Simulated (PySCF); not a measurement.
Gas-phase reaction: BCl₃ + 2 HF → BH₂F + F + 3 Cl

Method: PySCF energies (xtb for GFN2) plus ideal-gas RRHO corrections (1 bar). † marks an energy on the PBE0/def2-TZVP geometry and frequencies; other levels use their own. MP2 and CCSD(T) freeze the core. 6-31G* has spherical d functions here. Open shells (unrestricted): F (multiplicity 2, electronic degeneracy 6), Cl (multiplicity 2, electronic degeneracy 6); the rest are closed-shell singlets. GFN2 has no spin-polarisation term. Spin-orbit splitting is ignored; it lowers the true energy and changes the entropy of F, Cl. B3LYP is the form with VWN-RPA correlation. BH₂F: computed as isolated molecules; such fragments, hydroxides, amides, oligomers or adducts are transient or little studied in the gas. MP2 isn't extrapolated to the basis-set limit; its ΔH°(298 K) is 1042.7 kJ in def2-SVP and 1134.8 kJ in def2-TZVPP. CCSD(T) isn't extrapolated to the basis-set limit; its ΔH°(298 K) is 976.8 kJ in def2-SVP and 1046.5 kJ in def2-TZVPP. The harmonic model lacks anharmonicity and excited electronic states, which grow with temperature; levels with a mode under 35 cm⁻¹ are left out.

ΔH° and ΔS° at 298 K: B3LYP/6-31G* 917 kJ, 250 J/K; BLYP/def2-TZVP† 1021 kJ, 251 J/K; CCSD(T)/def2-SVP† 977 kJ, 251 J/K; GFN2-xTB 846 kJ, 246 J/K; M06-2X/def2-TZVP† 1066 kJ, 251 J/K; MP2/def2-SVP† 1043 kJ, 251 J/K.

**Question.** With the heat capacities included, give log10 K (1 bar) at 1200, 1400, 1600, 1800, 2500 K from B3LYP/6-31G*, BLYP/def2-TZVP†, CCSD(T)/def2-SVP†, GFN2-xTB, M06-2X/def2-TZVP†, MP2/def2-SVP†.

**Answer.** 
| T (K) | B3LYP/6-31G* | BLYP/def2-TZVP† | CCSD(T)/def2-SVP† | GFN2-xTB | M06-2X/def2-TZVP† | MP2/def2-SVP† |
|---|---|---|---|---|---|---|
| 1200 | -26.8 | -31.3 | -29.4 | -24.0 | -33.3 | -32.2 |
| 1400 | -21.1 | -24.9 | -23.3 | -18.7 | -26.6 | -25.7 |
| 1600 | -16.8 | -20.1 | -18.7 | -14.7 | -21.6 | -20.8 |
| 1800 | -13.4 | -16.4 | -15.1 | -11.6 | -17.7 | -17.0 |
| 2500 | -5.8 | -7.9 | -7.0 | -4.7 | -8.9 | -8.4 |
